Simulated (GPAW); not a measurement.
# S/Pd(110): work function by functional and basis

Aim: the work function of both faces of S/Pd(110), and its spread over functionals and bases.

Program: GPAW 26.7.0. Level of theory: GPAW, PAW setups; slab in vacuum, relaxation, in the first sound run; inputs show where later runs differ. Results are calculated unless marked as measured.

## 1. The starting structure

The cell holds 6 atoms: 5 Pd and 1 S. Its edges and angles: a = 3.890 Å, b = 2.751 Å, c = 22.444 Å, α = 90.0°, β = 90.0°, γ = 90.0°. Vacuum lies along c.

Coordinates:

```
Pd S
1.0
     3.89000    0.00000    0.00000
     0.00000    2.75065    0.00000
     0.00000    0.00000   22.44432
Pd S
5 1
Direct
  0.00000 0.00000 0.35644
  0.50000 0.50000 0.41771
  0.00000 0.00000 0.47899
  0.50000 0.50000 0.54027
  0.00000 0.00000 0.60155
  0.50000 0.50000 0.64356
```

## 2. Relaxing the atoms

Forces are removed first; all later runs use this geometry. The lowest 3 atoms are held at bulk positions and keep their forces.

The input, run.py:

```python
import json
import numpy as np
from ase import Atoms
from ase.constraints import FixAtoms
from ase.optimize import BFGS
from gpaw import GPAW, PW

slab = Atoms(
    ['Pd', 'Pd', 'Pd', 'Pd', 'Pd', 'S'],
    positions=[
        [0.00000, 0.00000, 8.00000],
        [1.94500, 1.37532, 9.37532],
        [0.00000, 0.00000, 10.75065],
        [1.94500, 1.37532, 12.12597],
        [0.00000, 0.00000, 13.50129],
        [1.94500, 1.37532, 14.44432]],
    cell=[[3.89, 0.0, 0.0], [0.0, 2.75065, 0.0], [0.0, 0.0, 22.44432]],
    pbc=[True, True, False])

slab.calc = GPAW(mode=PW(400), xc='PBE', kpts={'size': (8, 11, 1), 'gamma': True},
                 occupations={'name': 'fermi-dirac', 'width': 0.1}, nbands='160%',
                 convergence={'density': 1e-05}, maxiter=200,
                 poissonsolver={'dipolelayer': 'xy'},
                 symmetry={'tolerance': 1e-3, 'extra_ids': [1, 1, 1, 0, 0, 0]}, txt='slab.txt')
result = {}
slab.set_constraint(FixAtoms([0, 1, 2]))
path = []
opt = BFGS(slab, maxstep=0.2)
opt.attach(lambda: path.append((slab.get_potential_energy(), slab.positions.tolist(), slab.get_forces().tolist())))
result['relaxed'] = bool(opt.run(fmax=0.03, steps=40))
result['path'] = path
energy = slab.get_potential_energy()
fermi = slab.calc.get_fermi_level()
v = slab.calc.get_electrostatic_potential().mean((0, 1)) - fermi
n = slab.calc.get_pseudo_density().mean((0, 1))
L = slab.cell[2, 2]
z = np.arange(len(v)) * L / len(v)
low, high = slab.positions[:, 2].min(), slab.positions[:, 2].max()
below, above = np.interp([low - 5.8, high + 5.8], z, v)
slopes = [np.interp(x, z, np.gradient(v, z)) for x in (low - 5.8, high + 5.8)]
eps = np.array([[slab.calc.get_eigenvalues(k, s) for k in range(len(slab.calc.get_ibz_k_points()))]
                for s in range(slab.calc.get_number_of_spins())]) - fermi
top, bottom = eps[eps < 0].max(), eps[eps > 0].min()
dipole = slab.get_dipole_moment()[2]
print(f'energy {energy:.4f} eV, Fermi level {fermi:.4f} eV, dipole {dipole:.5f} e A')
print(f'potential 5.8 A off the faces, from the Fermi level: lower {below:.4f} eV, upper {above:.4f} eV')
print(f'slope of the potential there: lower {slopes[0]:.5f}, upper {slopes[1]:.5f} eV/A')
print(f'nearest levels on the mesh: {top:.4f} and {bottom:.4f} eV')
print('magnetic moment', round(slab.get_magnetic_moment(), 3))
result.update(energy=energy, fermi=fermi, dipole=dipole, below=below, above=above, slopes=slopes, edges=[top, bottom],
              z=z.tolist(), v=v.tolist(), n=n.tolist(), positions=slab.positions.tolist(),
              forces=slab.get_forces(apply_constraint=False).tolist(), moments=slab.get_magnetic_moments().tolist())
json.dump(result, open('result.json', 'w'))
```

Command:

```
$ OMP_NUM_THREADS=1 OPENBLAS_NUM_THREADS=1 python run.py
```

What it wrote:

```text
Step          Energy          fmax
BFGS:    0      -22.272746        1.395184
BFGS:    1      -22.301056        1.242273
BFGS:    2      -22.410722        0.237331
BFGS:    3      -22.414199        0.287719
BFGS:    4      -22.418419        0.312642
BFGS:    5      -22.425483        0.291294
BFGS:    6      -22.434283        0.199083
BFGS:    7      -22.441903        0.135082
BFGS:    8      -22.443934        0.081994
BFGS:    9      -22.444296        0.047532
BFGS:   10      -22.444377        0.031122
BFGS:   11      -22.444398        0.009364
energy -22.3126 eV, Fermi level 0.5667 eV, dipole -0.00990 e A
potential 5.8 A off the faces, from the Fermi level: lower 4.6477 eV, upper 4.8077 eV
slope of the potential there: lower 0.00003, upper -0.00005 eV/A
nearest levels on the mesh: -0.0051 and 0.0084 eV
magnetic moment 0.0
```

The job ended after 54 min (1 thread of Arm Neoverse V1, shared host; peak memory 0.36 GiB).

Relaxation path:

```csv
step,energy less that of the first step (eV),largest force (eV/Å)
1,0.0000,1.3952
2,-0.0293,1.2423
3,-0.1444,0.2373
4,-0.1482,0.2877
5,-0.1524,0.3126
6,-0.1589,0.2913
7,-0.1665,0.1991
8,-0.1725,0.1351
9,-0.1739,0.0820
10,-0.1741,0.0475
11,-0.1743,0.0311
12,-0.1745,0.0094
```

The atoms that moved most (Å):

```
atom     dx     dy     dz  length
 Pd5  0.000  0.000  0.301   0.301
  S6  0.000  0.000  0.078   0.078
 Pd4  0.000  0.000  0.072   0.072
```

Final coordinates:

```
Pd S
1.0
     3.89000    0.00000    0.00000
     0.00000    2.75065    0.00000
     0.00000    0.00000   22.44432
Pd S
5 1
Cartesian
  0.0000 0.0000 8.0000
  1.9450 1.3753 9.3753
  0.0000 0.0000 10.7507
  1.9450 1.3753 12.1978
  0.0000 0.0000 13.8020
  1.9450 1.3753 14.5224
```

This step gave:

| Item | Value |
| --- | --- |
| dipole along the normal | -0.009902 e·Å |
| levels nearest the Fermi level on the mesh | -0.005138, 0.008395 eV from the Fermi level |
| upper work function | 4.808 eV |
| lower work function | 4.648 eV |

The electrostatic potential energy of an electron (without an applied field's), less the Fermi level, planar mean oscillates, so the rows of the table below give means over windows of 1.39 Å about each position, cut where the curve ends. Its maxima inside the range that stand out by 2 % of the span (Å: eV): 8.7: -5.58, 10.0: -5.82, 11.4: -5.05, 12.9: -3.53. Its minima: 8.0: -12.6, 9.4: -13.2, 10.8: -13.2, 12.2: -13.0, 14.4: -20.5.

The electrostatic potential energy of an electron (without an applied field's), less the Fermi level, planar mean by z; means over each step:

| z (Å) | electrostatic potential energy of an electron (without an applied field's), less the Fermi level, planar mean (eV) |
| --- | --- |
| 0.69 | 4.66 |
| 2.08 | 4.65 |
| 3.48 | 4.65 |
| 4.87 | 4.64 |
| 6.26 | 4.16 |
| 7.65 | -6.04 |
| 9.04 | -9.31 |
| 10.43 | -9.42 |
| 11.82 | -8.88 |
| 13.21 | -8.65 |
| 14.60 | -13.4 |
| 15.99 | 3.89 |
| 17.38 | 4.80 |
| 18.77 | 4.81 |
| 20.16 | 4.81 |
| 21.55 | 4.81 |

The pseudo valence density, planar mean oscillates, so the rows of the table below give means over windows of 1 Å about each position, cut where the curve ends. Its maxima inside the range that stand out by 2 % of the span (Å: e/Å³): 7.9: 1.65, 9.4: 1.76, 10.7: 1.73, 12.2: 1.76, 13.9: 1.85. Its minima: 8.8: 0.575, 10.0: 0.554, 11.5: 0.502, 13.0: 0.417.

Table of pseudo valence density, planar mean by z; means over each step:

z (Å), pseudo valence density, planar mean (e/Å³) and a bar:
```
        4       0.00 
        5       0.00 
        6       0.01 
        7       0.16 ####
        8       1.20 ###########################
        9       1.07 ########################
       10       0.92 #####################
       11       1.14 ##########################
       12       1.16 ##########################
       13       0.67 ###############
       14       1.32 ##############################
       15       0.35 ########
       16       0.04 #
       17       0.00 
       18       0.00
```

The relaxation lowered the energy of the cell by 0.175 eV (energies extrapolated to zero smearing; the optimiser's log prints free energies). The largest force left on a free atom is 0.0094 eV/Å.

## 3. Plane waves, PBE

The work function is the vacuum plateau of the electrostatic potential less the Fermi level; a dipole layer lets the two faces have plateaus of their own.

This step: GPAW, PAW setups; slab in vacuum (GPAW 26.7.0).

run.py, as its differences from that of step 2:

```diff
@@ -3,4 +3,2 @@
 from ase import Atoms
-from ase.constraints import FixAtoms
-from ase.optimize import BFGS
 from gpaw import GPAW, PW
@@ -13,5 +11,5 @@
         [0.00000, 0.00000, 10.75065],
-        [1.94500, 1.37532, 12.12597],
-        [0.00000, 0.00000, 13.50129],
-        [1.94500, 1.37532, 14.44432]],
+        [1.94500, 1.37532, 12.19783],
+        [-0.00000, 0.00000, 13.80199],
+        [1.94500, 1.37532, 14.52242]],
     cell=[[3.89, 0.0, 0.0], [0.0, 2.75065, 0.0], [0.0, 0.0, 22.44432]],
@@ -23,10 +21,4 @@
                  poissonsolver={'dipolelayer': 'xy'},
-                 symmetry={'tolerance': 1e-3, 'extra_ids': [1, 1, 1, 0, 0, 0]}, txt='slab.txt')
+                 symmetry={'tolerance': 1e-3}, txt='slab.txt')
 result = {}
-slab.set_constraint(FixAtoms([0, 1, 2]))
-path = []
-opt = BFGS(slab, maxstep=0.2)
-opt.attach(lambda: path.append((slab.get_potential_energy(), slab.positions.tolist(), slab.get_forces().tolist())))
-result['relaxed'] = bool(opt.run(fmax=0.03, steps=40))
-result['path'] = path
 energy = slab.get_potential_energy()
```

What it wrote:

```text
energy -22.3126 eV, Fermi level 0.5668 eV, dipole -0.00947 e A
potential 5.8 A off the faces, from the Fermi level: lower 4.6473 eV, upper 4.8079 eV
slope of the potential there: lower -0.00004, upper 0.00002 eV/A
nearest levels on the mesh: -0.0053 and 0.0083 eV
magnetic moment 0.0
```

The job ended after 8.8 min (1 thread; peak memory 0.35 GiB).

Numbers from this step:

```
dipole along the normal                    : -0.009468 e·Å
levels nearest the Fermi level on the mesh : -0.005267, 0.008291 eV from the Fermi level
lower work function                        : 4.647 eV
```

The electrostatic potential energy of an electron (without an applied field's), less the Fermi level, planar mean oscillates, so the rows of the table below give means over windows of 1.39 Å about each position, cut where the curve ends. Its maxima inside the range that stand out by 2 % of the span (Å: eV): 8.7: -5.58, 10.0: -5.82, 11.4: -5.05, 12.9: -3.53. Its minima: 8.0: -12.6, 9.4: -13.2, 10.8: -13.2, 12.2: -13.0, 14.4: -20.5.

Electrostatic potential energy of an electron (without an applied field's), less the Fermi level, planar mean against z; means over each step:

(Unchanged from step 2.)

The pseudo valence density, planar mean oscillates, so the rows of the table below give means over windows of 1 Å about each position, cut where the curve ends. Its maxima inside the range that stand out by 2 % of the span (Å: e/Å³): 7.9: 1.65, 9.4: 1.76, 10.7: 1.73, 12.2: 1.76, 13.9: 1.85. Its minima: 8.8: 0.575, 10.0: 0.554, 11.5: 0.502, 13.0: 0.417.

Table of pseudo valence density, planar mean by z; means over each step:

```
z (Å)  pseudo valence density, planar mean (e/Å³)
    4                                      4.0e-5
    5                                      5.4e-4
    6                                     0.00817
    7                                       0.164
    8                                        1.20
    9                                        1.07
   10                                       0.916
   11                                        1.14
   12                                        1.16
   13                                       0.672
   14                                        1.32
   15                                       0.347
   16                                      0.0384
   17                                     0.00153
   18                                      6.6e-5
```

Force by atom:

```csv
atom,x (eV/Å),y (eV/Å),z (eV/Å),size
Pd1,0.000,0.000,0.160,0.160
Pd2,0.000,0.000,-0.295,0.295
Pd3,0.000,0.000,0.119,0.119
Pd4,0.000,0.000,0.009,0.009
Pd5,0.000,0.000,0.009,0.009
S6,0.000,0.000,-0.002,0.002
```

The potential is flat to 3.6e-5 eV/Å where it is read, so the vacuum is wide enough.

## 4. Self-consistent run: xc = "revPBE"

The same geometry under revPBE, to see how far the functional moves the levels against the vacuum.

run.py, as its differences from that of step 3:

```diff
@@ -17,3 +17,3 @@
 
-slab.calc = GPAW(mode=PW(400), xc='PBE', kpts={'size': (8, 11, 1), 'gamma': True},
+slab.calc = GPAW(mode=PW(400), xc='revPBE', kpts={'size': (8, 11, 1), 'gamma': True},
                  occupations={'name': 'fermi-dirac', 'width': 0.1}, nbands='160%',
```

What it wrote:

```text
energy -19.5451 eV, Fermi level 0.6805 eV, dipole -0.01328 e A
potential 5.8 A off the faces, from the Fermi level: lower 4.4746 eV, upper 4.6996 eV
slope of the potential there: lower -0.00004, upper 0.00001 eV/A
nearest levels on the mesh: -0.0068 and 0.0069 eV
magnetic moment 0.0
```

Wall time 9 min (1 thread); peak memory 0.35 GiB.

Numbers from this step:

| Item | Value |
| --- | --- |
| dipole along the normal | -0.01328 e·Å |
| levels nearest the Fermi level on the mesh | -0.006782, 0.006851 eV from the Fermi level |
| upper work function | 4.700 eV |
| lower work function | 4.475 eV |

The electrostatic potential energy of an electron (without an applied field's), less the Fermi level, planar mean oscillates, so the rows of the table below give means over windows of 1.39 Å about each position, cut where the curve ends. Its maxima inside the range that stand out by 2 % of the span (Å: eV): 8.7: -5.66, 10.0: -5.89, 11.4: -5.13, 12.9: -3.61. Its minima: 8.0: -12.7, 9.4: -13.3, 10.8: -13.2, 12.2: -13.1, 14.4: -20.6.

The electrostatic potential energy of an electron (without an applied field's), less the Fermi level, planar mean by z; means over each step:

```
z (Å)  electrostatic potential energy of an electron (without an applied field's), less the Fermi level, planar mean (eV)
 0.69                                                                                                                4.49
 2.08                                                                                                                4.47
 3.48                                                                                                                4.47
 4.87                                                                                                                4.46
 6.26                                                                                                                4.00
 7.65                                                                                                               -6.14
 9.04                                                                                                               -9.38
10.43                                                                                                               -9.49
11.82                                                                                                               -8.95
13.21                                                                                                               -8.72
14.60                                                                                                               -13.5
15.99                                                                                                                3.79
17.38                                                                                                                4.69
18.77                                                                                                                4.70
20.16                                                                                                                4.70
21.55                                                                                                                4.70
```

The pseudo valence density, planar mean oscillates, so the rows of the table below give means over windows of 1 Å about each position, cut where the curve ends. Its maxima inside the range that stand out by 2 % of the span (Å: e/Å³): 7.9: 1.65, 9.4: 1.76, 10.7: 1.73, 12.2: 1.76, 13.9: 1.86. Its minima: 8.8: 0.574, 10.0: 0.553, 11.5: 0.501, 13.0: 0.416.

Table of pseudo valence density, planar mean by z; means over each step:

z (Å), pseudo valence density, planar mean (e/Å³) and a bar:
```
        4       0.00 
        5       0.00 
        6       0.01 
        7       0.16 ####
        8       1.20 ###########################
        9       1.07 ########################
       10       0.92 #####################
       11       1.14 ##########################
       12       1.16 ##########################
       13       0.67 ###############
       14       1.32 ##############################
       15       0.35 ########
       16       0.04 #
       17       0.00 
       18       0.00
```

Force by atom:

| atom | x (eV/Å) | y (eV/Å) | z (eV/Å) | size |
| --- | --- | --- | --- | --- |
| Pd1 | 0.000 | 0.000 | -0.050 | 0.050 |
| Pd2 | 0.000 | 0.000 | -0.322 | 0.322 |
| Pd3 | 0.000 | 0.000 | 0.146 | 0.146 |
| Pd4 | 0.000 | 0.000 | -0.010 | 0.010 |
| Pd5 | 0.000 | 0.000 | 0.060 | 0.060 |
| S6 | 0.000 | 0.000 | 0.176 | 0.176 |

The upper face's work function is 4.700 eV, against 4.808 eV in the first plane-wave PBE run at this geometry.

## 5. OptPBE vdW: xc = "optPBE-vdW"

The same geometry under optPBE-vdW, to see how far the functional moves the levels against the vacuum (the van der Waals functionals take revPBE setups).

run.py, as its differences from that of step 4:

```diff
@@ -17,3 +17,3 @@
 
-slab.calc = GPAW(mode=PW(400), xc='revPBE', kpts={'size': (8, 11, 1), 'gamma': True},
+slab.calc = GPAW(mode=PW(400), xc='optPBE-vdW', kpts={'size': (8, 11, 1), 'gamma': True},
                  occupations={'name': 'fermi-dirac', 'width': 0.1}, nbands='160%',
```

What it wrote:

```text
energy -100.0457 eV, Fermi level 0.4272 eV, dipole -0.00950 e A
potential 5.8 A off the faces, from the Fermi level: lower 4.8550 eV, upper 5.0161 eV
slope of the potential there: lower -0.00002, upper 0.00001 eV/A
nearest levels on the mesh: -0.0075 and 0.0054 eV
magnetic moment 0.0
```

Elapsed: 9 min, on 1 thread; peak memory 0.49 GiB.

This step gave:

* dipole along the normal: -0.009496 e·Å
* levels nearest the Fermi level on the mesh: -0.007546, 0.005448 eV from the Fermi level
* upper work function: 5.016 eV
* lower work function: 4.855 eV

The upper face's work function is 5.016 eV, against 4.808 eV in the first plane-wave PBE run at this geometry.

## 6. Self-consistent run: xc = "LDA"

The same geometry under LDA, to see how far the functional moves the levels against the vacuum.

run.py, as its differences from that of step 5:

```diff
@@ -17,3 +17,3 @@
 
-slab.calc = GPAW(mode=PW(400), xc='optPBE-vdW', kpts={'size': (8, 11, 1), 'gamma': True},
+slab.calc = GPAW(mode=PW(400), xc='LDA', kpts={'size': (8, 11, 1), 'gamma': True},
                  occupations={'name': 'fermi-dirac', 'width': 0.1}, nbands='160%',
```

What it wrote:

```text
energy -29.1403 eV, Fermi level 0.2315 eV, dipole -0.00216 e A
potential 5.8 A off the faces, from the Fermi level: lower 5.0571 eV, upper 5.0940 eV
slope of the potential there: lower -0.00003, upper 0.00005 eV/A
nearest levels on the mesh: -0.0061 and 0.0080 eV
magnetic moment 0.0
```

Wall time 8.2 min (1 thread); peak memory 0.35 GiB.

This step gave:

```yaml
dipole_along_the_normal: -0.002155 e·Å
levels_nearest_the_fermi_level_on_the_mesh: -0.006147, 0.008029 eV from the Fermi level
upper_work_function: 5.094 eV
lower_work_function: 5.057 eV
```

The electrostatic potential energy of an electron (without an applied field's), less the Fermi level, planar mean oscillates, so the rows of the table below give means over windows of 1.39 Å about each position, cut where the curve ends. Its maxima inside the range that stand out by 2 % of the span (Å: eV): 8.7: -5.22, 10.0: -5.46, 11.4: -4.67, 12.9: -3.16. Its minima: 8.0: -12.3, 9.4: -12.9, 10.8: -12.9, 12.2: -12.7, 14.4: -20.3.

Table of electrostatic potential energy of an electron (without an applied field's), less the Fermi level, planar mean by z; means over each step:

```csv
z (Å),"electrostatic potential energy of an electron (without an applied field's), less the Fermi level, planar mean (eV)"
0.69,5.06
2.08,5.06
3.48,5.06
4.87,5.05
6.26,4.58
7.65,-5.71
9.04,-8.98
10.43,-9.09
11.82,-8.54
13.21,-8.34
14.60,-13.1
15.99,4.17
17.38,5.08
18.77,5.09
20.16,5.09
21.55,5.09
```

The upper face's work function is 5.094 eV, against 4.808 eV in the first plane-wave PBE run at this geometry.

(Continued in part 2 of 2.)

[Logs are printed without paths, hosts, clocks, repeated set-up lines and the standing remarks that a program may print on its own settings, such as how far it seeks lower states.]

[Hosts, paths, dates, database ids (printed as entryN), source tags and the programs' standing remarks are cut or masked in the printed files.]
